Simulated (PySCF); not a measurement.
BH3Na, SMILES [BH3-][Na], charge -1.

The structure is a stationary point at B3LYP-D3(BJ)/def2-TZVPD.

Two levels are set side by side: PBE/def2-TZVPD (PySCF) and HF/def2-TZVPD (PySCF). Same geometry, gas phase. Differences are taken from unrounded values.

```csv
quantity,PBE
orbital gap (eV),0.86
highest occupied level (eV),0.87
lowest empty level (eV),1.73
mean polarisability (bohr³),405.6
```

Task: These are the PBE values. What does HF give? (The exact figures need the calculation; the answer reports its results.)

Result: 
| quantity | HF | PBE minus HF |
|---|---|---|
| orbital gap (eV) | 3.17 | -2.31 |
| highest occupied level (eV) | -0.23 | 1.10 |
| lowest empty level (eV) | 2.94 | -1.21 |
| mean polarisability (bohr³) | 549.3 | -143.8 |

PBE's occupied levels lie high since its potential decays too fast outside the molecule; exact exchange lowers them and widens the gap. Differences between two approximate levels are no errors against the true value.

Rough cost on one machine, each run with all the roots and properties that it gave: HF against PBE about 1/5.
